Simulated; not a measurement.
We look at the energy of one form of K3NiO2 over another. The value is E(A) − E(B), in meV per atom.

A: K3NiO2 (P4₁2₁2), 24 atoms in the cell, the relaxed perfect crystal repeated, atoms not moved again; this is a cell whose start was taken from, or built on, an entry of a structure database, and that this text hasn't matched to a measured one; metallic (partly filled levels) with PBE; spin state with PBE: parallel moments, net moment 4.0 μB a cell, k-point mesh 5×5×2 on the run's own vectors.

B: K3NiO2 (P4₂/mnm), 12 atoms in the cell; this is a cell whose start was taken from, or built on, an entry of a structure database, and that this text hasn't matched to a measured one; metallic (partly filled levels) with PBE; spin state with PBE: parallel moments, net moment 2.0 μB a cell, k-point mesh 6×6×6 on the run's own vectors.
```yaml
crystal:
  lattice:
    - [6.09676, 0.00000, 0.00000]
    - [0.00000, 6.09676, 0.00000]
    - [0.00000, 0.00000, 7.11957]
  atoms:
    - { symbol: K, position: [0.00000, 0.50000, 0.25000] }
    - { symbol: K, position: [0.00000, 0.50000, 0.75000] }
    - { symbol: K, position: [0.50000, 0.00000, 0.25000] }
    - { symbol: K, position: [0.50000, 0.00000, 0.75000] }
    - { symbol: K, position: [0.00000, 0.00000, 0.50000] }
    - { symbol: K, position: [0.50000, 0.50000, 0.00000] }
    - { symbol: Ni, position: [0.50000, 0.50000, 0.50000] }
    - { symbol: Ni, position: [0.00000, 0.00000, 0.00000] }
    - { symbol: O, position: [0.70474, 0.70474, 0.50000] }
    - { symbol: O, position: [0.29526, 0.29526, 0.50000] }
    - { symbol: O, position: [0.79526, 0.20474, 0.00000] }
    - { symbol: O, position: [0.20474, 0.79526, 0.00000] }
```

Plane-wave PAW calculations with the program, its default PAW set, cutoff 420 eV. The structures are at rest with PBE; other levels are single points on them. HSE06 runs on coarser k-point meshes, mended by the PBE difference between the two meshes. Neutral cells; Fermi-Dirac smearing of at most 0.05 eV in the solids, energies taken to zero width. The lattices are those relaxed with PBE, so at other levels the solids can be strained. A dispersion term (D3(BJ), or D4 for r2SCAN) was computed beside these levels and is taken off wherever the name lacks it. The PAW files were made for PBE and serve at the other functionals too. Space groups of crystals are read within 0.01 Å. No zero-point or thermal terms. Cells are local rest points, mostly with their start's symmetry. The d electrons get no Hubbard U. Spin states are those reached from the starting moments, not proven ground states. The state moves with the level: A is free of partly filled levels with HSE06 but metallic or partly filled with PBE; B is free of partly filled levels with HSE06 but metallic or partly filled with PBE. Where moments are parallel, another order may lie lower.

Task: What is the computed value (HSE06)?

Result: 0 meV/atom for A less B, too close to call.
